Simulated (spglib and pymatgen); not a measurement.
Space group Fm-3m (No. 225); a = 12.3766 Å, b = 12.3766 Å, c = 12.3766 Å, α = 90.00°, β = 90.00°, γ = 90.00°

```
atom  site  symmetry       x       y       z
----  ----  --------  ------  ------  ------
Zr     24e      4m.m  0.0000  0.0000  0.3101
Al     32f       .3m  0.8801  0.8801  0.8801
Al     32f       .3m  0.3371  0.3371  0.3371
Rh      4a      m-3m  0.0000  0.0000  0.0000
Rh     24d      m.mm  0.0000  0.2500  0.2500
```

**Question.** How many optical modes are there at Γ, of which symmetry, and which show in IR and Raman spectra?

**Answer.** Point group m-3m, 29 atoms in the primitive cell, 87 modes. Γ = 3A1g + 3Eg + 3T1g + 5T2g + 3A2u + 3Eu + 10T1u + 5T2u. Acoustic: T1u. IR active: 9T1u. Raman active: 3A1g + 3Eg + 5T2g. Silent: 3T1g + 3A2u + 3Eu + 5T2u. (Labels as in phonopy's character tables, standard setting.)

Coordinates from mp-1192673 of the Materials Project (computed, not measured). (spglib and pymatgen; tolerance 0.01 Å.)
